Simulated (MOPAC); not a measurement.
Input file for MOPAC: PM6 on C2H6AlF (SMILES C[CH2][AlH][F]), a point of a torsion scan.

```
PM6 1SCF PRECISE CHARGE=0 THREADS=1
C2H6AlF

C     -0.98821517 1     0.63682615 1    -0.32207814 1
C     -0.32853128 1    -0.56901735 1     0.36512411 1
Al    -1.78655696 1    -1.61865945 1     1.23646621 1
F     -1.61578095 1    -2.92106746 1     2.23451745 1
H     -1.19961757 1     1.42028713 1     0.40323508 1
H     -1.93448983 1     0.34926327 1    -0.78337734 1
H     -0.34638512 1     1.05837561 1    -1.09516110 1
H      0.46978947 1    -0.22888789 1     1.03612207 1
H      0.18412341 1    -1.17857010 1    -0.39367831 1
H     -3.25144406 1    -1.25114249 1     0.98861342 1
```

Program output:

```
*******************************************************************************
 **                                                                           **
 **                              MOPAC v23.2.5                                **
 **                                                                           **
 *******************************************************************************
 ** MOPAC's Digital Object Identifier: https://doi.org/10.5281/zenodo.6511958 **
 **                                                                           **
 ** Please cite the open-source release paper for use of this MOPAC version:  **
 ** J. E. Moussa and J. J. P. Stewart (2026)                                  **
 ** MOPAC: An open-source semiempirical molecular orbital program             **
 ** J. Open Source Softw., 11(119), 8025, https://doi.org/10.21105/joss.08025 **
 *******************************************************************************

                              PM6 CALCULATION RESULTS

 *******************************************************************************
 *  PM6        - The PM6 Hamiltonian to be used
 *
 *
 *
 *                 CHARGE ON SYSTEM = 0
 *
 *
 *
 *  PRECISE    - TIGHTER CRITERIA TO BE USED
 *  1SCF       - DO 1 SCF AND THEN STOP
 *  THREADS=1  - MULTI-THREADING NOT USED
 *  T=         - A TIME OF 172800.0 SECONDS REQUESTED
 *  DUMP=N     - RESTART FILE WRITTEN EVERY 7200.0 SECONDS REQUESTED
 *******************************************************************************
PM6 1SCF PRECISE CHARGE=0 THREADS=1
 C2H6AlF

   ATOM   CHEMICAL          X               Y               Z
  NUMBER   SYMBOL      (ANGSTROMS)     (ANGSTROMS)     (ANGSTROMS)

     1       C         -0.98821517  *   0.63682615  *  -0.32207814  *
     2       C         -0.32853128  *  -0.56901735  *   0.36512411  *
     3      Al         -1.78655696  *  -1.61865945  *   1.23646621  *
     4       F         -1.61578095  *  -2.92106746  *   2.23451745  *
     5       H         -1.19961757  *   1.42028713  *   0.40323508  *
     6       H         -1.93448983  *   0.34926327  *  -0.78337734  *
     7       H         -0.34638512  *   1.05837561  *  -1.09516110  *
     8       H          0.46978947  *  -0.22888789  *   1.03612207  *
     9       H          0.18412341  *  -1.17857010  *  -0.39367831  *
    10       H         -3.25144406  *  -1.25114249  *   0.98861342  *



          CARTESIAN COORDINATES

    NO.       ATOM           X           Y           Z

     1         C         -0.9882      0.6368     -0.3221
     2         C         -0.3285     -0.5690      0.3651
     3        Al         -1.7866     -1.6187      1.2365
     4         F         -1.6158     -2.9211      2.2345
     5         H         -1.1996      1.4203      0.4032
     6         H         -1.9345      0.3493     -0.7834
     7         H         -0.3464      1.0584     -1.0952
     8         H          0.4698     -0.2289      1.0361
     9         H          0.1841     -1.1786     -0.3937
    10         H         -3.2514     -1.2511      0.9886

 General Reference for PM6:
 "Optimization of Parameters for Semiempirical Methods V: Modification of NDDO Approximations
 and Application to 70 Elements", J. J. P. Stewart, J. Mol. Mod., 13, 1173-1213 (2007)
 URL: https://link.springer.com/article/10.1007/s00894-007-0233-4

           Empirical Formula: C2 H6 Al F  =    10 atoms



      MOLECULAR POINT GROUP   :   C1


      RHF CALCULATION, NO. OF DOUBLY OCCUPIED LEVELS = 12


 -------------------------------------------------------------------------------
 PM6 1SCF PRECISE CHARGE=0 THREADS=1
 C2H6AlF



     1SCF WAS SPECIFIED, SO BFGS WAS NOT USED
     SCF FIELD WAS ACHIEVED


                              PM6 CALCULATION
                                                       MOPAC v23.2.5 Linux




          FINAL HEAT OF FORMATION =        -80.96404 KCAL/MOL =    -338.75355 KJ/MOL


          COSMO AREA              =        118.56 SQUARE ANGSTROMS
          COSMO VOLUME            =        107.37 CUBIC ANGSTROMS

          IONIZATION POTENTIAL    =         10.573810 EV
          HOMO LUMO ENERGIES (EV) =        -10.574  1.329
          NO. OF FILLED LEVELS    =         12
          MOLECULAR WEIGHT        =         76.0493         POINT GROUP:  C1

          MOLECULAR DIMENSIONS (Angstroms)

            Atom       Atom       Distance
            H     7    F     4     5.34173
            H    10    H     8     3.50465
            H     9    H     5     2.56913


          SCF CALCULATIONS        =          1





   ATOM   CHEMICAL          X               Y               Z
  NUMBER   SYMBOL      (ANGSTROMS)     (ANGSTROMS)     (ANGSTROMS)

     1       C         -0.98821517  *   0.63682615  *  -0.32207814  *
     2       C         -0.32853128  *  -0.56901735  *   0.36512411  *
     3      Al         -1.78655696  *  -1.61865945  *   1.23646621  *
     4       F         -1.61578095  *  -2.92106746  *   2.23451745  *
     5       H         -1.19961757  *   1.42028713  *   0.40323508  *
     6       H         -1.93448983  *   0.34926327  *  -0.78337734  *
     7       H         -0.34638512  *   1.05837561  *  -1.09516110  *
     8       H          0.46978947  *  -0.22888789  *   1.03612207  *
     9       H          0.18412341  *  -1.17857010  *  -0.39367831  *
    10       H         -3.25144406  *  -1.25114249  *   0.98861342  *

                             CARTESIAN COORDINATES

   1    C       -0.988215170     0.636826150    -0.322078140
   2    C       -0.328531280    -0.569017350     0.365124110
   3   Al       -1.786556960    -1.618659450     1.236466210
   4    F       -1.615780950    -2.921067460     2.234517450
   5    H       -1.199617570     1.420287130     0.403235080
   6    H       -1.934489830     0.349263270    -0.783377340
   7    H       -0.346385120     1.058375610    -1.095161100
   8    H        0.469789470    -0.228887890     1.036122070
   9    H        0.184123410    -1.178570100    -0.393678310
  10    H       -3.251444060    -1.251142490     0.988613420


           Empirical Formula: C2 H6 Al F  =    10 atoms



      MOLECULAR POINT GROUP   :   C1


                  EIGENVALUES
 -38.61435 -26.79877 -21.18889 -15.69430 -15.07638 -14.68981 -14.55817 -14.41696
 -12.76840 -12.64045 -11.92513 -10.57381   1.32930   2.49490   4.40033   4.96513
   5.73351   5.75831   5.99411   6.28302   6.88852   6.94915  97.82345  97.90710
  98.42791  99.89760 100.11748


              NET ATOMIC CHARGES AND DIPOLE CONTRIBUTIONS

  ATOM NO.   TYPE          CHARGE      No. of ELECS.   s-Pop       p-Pop       d-Pop
    1          C          -0.406065        4.4061     1.07003     3.33604
    2          C          -0.514847        4.5148     1.11787     3.39698
    3         Al           0.728790        2.2712     0.96820     1.25350     0.04951
    4          F          -0.422546        7.4225     1.96630     5.45625
    5          H           0.135876        0.8641     0.86412
    6          H           0.135868        0.8641     0.86413
    7          H           0.137820        0.8622     0.86218
    8          H           0.151913        0.8481     0.84809
    9          H           0.148909        0.8511     0.85109
   10          H          -0.095717        1.0957     1.09572
 DIPOLE           X         Y         Z       TOTAL
 POINT-CHG.    -0.540     1.848    -1.435     2.401
 HYBRID         0.588    -0.175     0.085     0.619
 SUM            0.048     1.673    -1.350     2.150


          ATOMIC ORBITAL ELECTRON POPULATIONS

     Atom    s        px        py        pz      x^2-y^2     xz        z^2       yz        xy
    1  C   1.07003   1.13603   1.07115   1.12885
    2  C   1.11787   1.15457   1.08841   1.15400
    3 Al   0.96820   0.68722   0.33604   0.23024   0.01280   0.00753   0.00710   0.01174   0.01034
    4  F   1.96630   1.97434   1.68817   1.79374
    5  H   0.86412
    6  H   0.86413
    7  H   0.86218
    8  H   0.84809
    9  H   0.85109
   10  H   1.09572

 **********************
 *                    *
 * JOB ENDED NORMALLY *
 *                    *
 **********************




 == MOPAC DONE ==
```

The run finished.

Cost: roughly 0.010 core-seconds.
